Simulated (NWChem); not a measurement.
# CH$_{5}$NOZn; SMILES [NH2][Zn][O]C

```xyz
9

Zn     0.0577    -0.4091    -0.0001
O      0.4961     1.3076    -0.0004
C     -0.3616     2.3951     0.0003
H     -1.0190     2.4475     0.8946
H      0.2257     3.3333    -0.0068
H     -1.0297     2.4408    -0.8865
N     -0.0927    -2.2158    -0.0002
H     -0.5334    -2.6341    -0.8163
H     -0.5257    -2.6346     0.8198
```
Atoms are numbered in this order, from 1.

Results from NWChem. Pople sets run with spherical d functions. Medium grid unless said otherwise, to which SCAN and Minnesota functionals are sensitive. All runs use the structure optimised with PBE0/def2-SVP. No frequency run checked for a minimum. B3LYP is NWChem's, with the RPA form of VWN correlation.

For level r2SCAN0/6-31G*:

```
Item                         Value
---------------------------  -----
highest occupied level (eV)  -6.91
orbital gap (eV)              6.72
dipole (D)                    2.45
```

Question: How do the values read with level B3LYP/6-31G* instead?

Answer: highest occupied level (eV): -6.43
orbital gap (eV): 5.77
dipole (D): 2.34
